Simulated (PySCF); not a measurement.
Gas-phase reaction: Ga2F6 ⇌ 2 GaF3

Method: PySCF energies plus ideal-gas RRHO corrections (1 bar). † marks an energy on the PBE0/def2-TZVP geometry and frequencies. MP2 and CCSD(T) freeze the core. All species are closed-shell singlets. B3LYP is the form with VWN-RPA correlation. Ga: all electrons, no relativistic terms. Ga2F6: computed as isolated molecules; such fragments, hydroxides, amides, oligomers or adducts are transient or little studied in the gas. MP2 isn't extrapolated to the basis-set limit. CCSD(T) isn't extrapolated to the basis-set limit.

| level | ΔH°(298 K), kJ |
|---|---|
| B3LYP/def2-TZVP† | … |
| CCSD(T)/def2-SVP† | 214 |
| HF/def2-TZVP† | … |
| MP2/def2-SVP† | 211 |
| MP2/def2-TZVPP† | 181 |
| PBE0/def2-QZVP† | 162 |
| ωB97X-V/def2-TZVP† | … |

Complete the blanks.


- B3LYP/def2-TZVP†, ΔH°(298 K), kJ: 153
- HF/def2-TZVP†, ΔH°(298 K), kJ: 173
- ωB97X-V/def2-TZVP†, ΔH°(298 K), kJ: 178
